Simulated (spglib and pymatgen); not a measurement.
## EuMg$_{3}$ structure problem

```cif
data_Eu4Mg12
_chemical_formula_sum 'Eu4 Mg12'
_space_group_name_H-M_alt 'Fm-3m'
_space_group_IT_number 225
_space_group_name_Hall '-F 4 2 3'
_cell_length_a 7.49210
_cell_length_b 7.49210
_cell_length_c 7.49210
_cell_angle_alpha 90.000
_cell_angle_beta 90.000
_cell_angle_gamma 90.000
loop_
_atom_site_label
_atom_site_type_symbol
_atom_site_symmetry_multiplicity
_atom_site_Wyckoff_symbol
_atom_site_fract_x
_atom_site_fract_y
_atom_site_fract_z
_atom_site_occupancy
Eu1 Eu 4 a 0.00000 0.00000 0.00000 1
Mg1 Mg 4 b 0.50000 0.50000 0.50000 1
Mg2 Mg 8 c 0.25000 0.25000 0.25000 1
```

### Question
Which lines does a powder of this crystal give with Cu Kα1 radiation (λ = 1.54056 Å)?

### Answer
Simulated powder pattern, Cu Kα1, λ = 1.54056 Å (kinematic, ideal powder, no thermal factors, no anomalous dispersion; the 30 strongest lines at most, above 1 %, up to 2θ = 90°):

```json
[
 {"2θ (°)": "20.52", "d (Å)": "4.326", "I/Imax (%)": "68", "hkl": "(111)"},
 {"2θ (°)": "23.73", "d (Å)": "3.746", "I/Imax (%)": "37", "hkl": "(200)"},
 {"2θ (°)": "33.81", "d (Å)": "2.649", "I/Imax (%)": "100", "hkl": "(220)"},
 {"2θ (°)": "39.87", "d (Å)": "2.259", "I/Imax (%)": "39", "hkl": "(311)"},
 {"2θ (°)": "41.73", "d (Å)": "2.163", "I/Imax (%)": "11", "hkl": "(222)"},
 {"2θ (°)": "48.57", "d (Å)": "1.873", "I/Imax (%)": "18", "hkl": "(400)"},
 {"2θ (°)": "53.25", "d (Å)": "1.719", "I/Imax (%)": "17", "hkl": "(331)"},
 {"2θ (°)": "54.75", "d (Å)": "1.675", "I/Imax (%)": "15", "hkl": "(420)"},
 {"2θ (°)": "60.49", "d (Å)": "1.529", "I/Imax (%)": "36", "hkl": "(422)"},
 {"2θ (°)": "64.58", "d (Å)": "1.442", "I/Imax (%)": "13", "hkl": "(511)+(333)"},
 {"2θ (°)": "71.13", "d (Å)": "1.324", "I/Imax (%)": "11", "hkl": "(440)"},
 {"2θ (°)": "74.93", "d (Å)": "1.266", "I/Imax (%)": "12", "hkl": "(531)"},
 {"2θ (°)": "76.18", "d (Å)": "1.249", "I/Imax (%)": "7.4", "hkl": "(442)+(600)"},
 {"2θ (°)": "81.12", "d (Å)": "1.185", "I/Imax (%)": "15", "hkl": "(620)"},
 {"2θ (°)": "84.78", "d (Å)": "1.143", "I/Imax (%)": "4.6", "hkl": "(533)"},
 {"2θ (°)": "86.00", "d (Å)": "1.129", "I/Imax (%)": "4.5", "hkl": "(622)"}
]
```

The structure is the DFT-relaxed one (GGA, GGA+U or r2SCAN) of Materials Project entry mp-1184300. By spglib and pymatgen, symprec 0.01 Å.
